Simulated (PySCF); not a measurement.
Gas-phase reaction: AlH + 4 HCl + NH ⇌ AlH₃.NH₃ + 4 Cl

Method: PySCF energies (xtb for GFN2) plus ideal-gas RRHO corrections (1 bar). † marks an energy on the PBE0/def2-TZVP geometry and frequencies; other levels use their own. MP2 and CCSD(T) freeze the core. Open shells (unrestricted): NH (multiplicity 3), Cl (multiplicity 2); the rest are closed-shell singlets. GFN2 has no spin-polarisation term. Spin-orbit splitting is ignored; it lowers the true energy and changes the entropy of Cl. B3LYP is the form with VWN-RPA correlation. Adducts (AlH₃.NH₃) have no counterpoise correction, and HF, PBE, BLYP, B3LYP and PBE0 lack dispersion. AlH₃.NH₃: computed as isolated molecules; such fragments, hydroxides, amides, oligomers or adducts are transient or little studied in the gas. MP2 isn't extrapolated to the basis-set limit. CCSD(T) isn't extrapolated to the basis-set limit.

```json
[
 {"level": "B3LYP/def2-TZVP†", "ΔH°(298 K), kJ": "202"},
 {"level": "BLYP/def2-TZVP†", "ΔH°(298 K), kJ": "…"},
 {"level": "CCSD(T)/def2-SVP†", "ΔH°(298 K), kJ": "152"},
 {"level": "GFN2-xTB", "ΔH°(298 K), kJ": "…"},
 {"level": "HF/def2-TZVP†", "ΔH°(298 K), kJ": "101"},
 {"level": "MP2/def2-SVP†", "ΔH°(298 K), kJ": "…"},
 {"level": "PBE/def2-TZVP†", "ΔH°(298 K), kJ": "…"},
 {"level": "PBE0/def2-QZVP†", "ΔH°(298 K), kJ": "225"},
 {"level": "PBE0/def2-TZVP", "ΔH°(298 K), kJ": "216"},
 {"level": "r2SCAN/def2-TZVP†", "ΔH°(298 K), kJ": "207"},
 {"level": "ωB97X-V/def2-TZVP†", "ΔH°(298 K), kJ": "195"}
]
```

What belongs in the gaps?


- BLYP/def2-TZVP†, ΔH°(298 K), kJ: 219
- GFN2-xTB, ΔH°(298 K), kJ: -191
- MP2/def2-SVP†, ΔH°(298 K), kJ: 143
- PBE/def2-TZVP†, ΔH°(298 K), kJ: 239
